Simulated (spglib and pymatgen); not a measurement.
# HgPt3 in Cmmm

```cif
data_Hg2Pt6
_chemical_formula_sum 'Hg2 Pt6'
_space_group_name_H-M_alt 'Cmmm'
_space_group_IT_number 65
_space_group_name_Hall '-C 2 2'
_cell_length_a 5.82876
_cell_length_b 7.94519
_cell_length_c 2.90568
_cell_angle_alpha 90.000
_cell_angle_beta 90.000
_cell_angle_gamma 90.000
loop_
_atom_site_label
_atom_site_type_symbol
_atom_site_symmetry_multiplicity
_atom_site_Wyckoff_symbol
_atom_site_fract_x
_atom_site_fract_y
_atom_site_fract_z
_atom_site_occupancy
Hg1 Hg 2 a 0.00000 0.00000 0.00000 1
Pt1 Pt 2 b 0.00000 0.50000 0.00000 1
Pt2 Pt 4 f 0.25000 0.25000 0.50000 1
```

Do the factor-group analysis of the Γ-point phonons.

Point group mmm, 4 atoms in the primitive cell, 12 modes. Γ = Au + 3B1u + 4B2u + 4B3u. Acoustic: B1u + B2u + B3u. IR active: 2B1u + 3B2u + 3B3u. Raman active: none. Silent: Au. (Labels as in phonopy's character tables, standard setting.)

The structure is the DFT-relaxed one (GGA, GGA+U or r2SCAN) of Materials Project entry mp-1066522. Worked out with spglib and pymatgen to 0.01 Å.
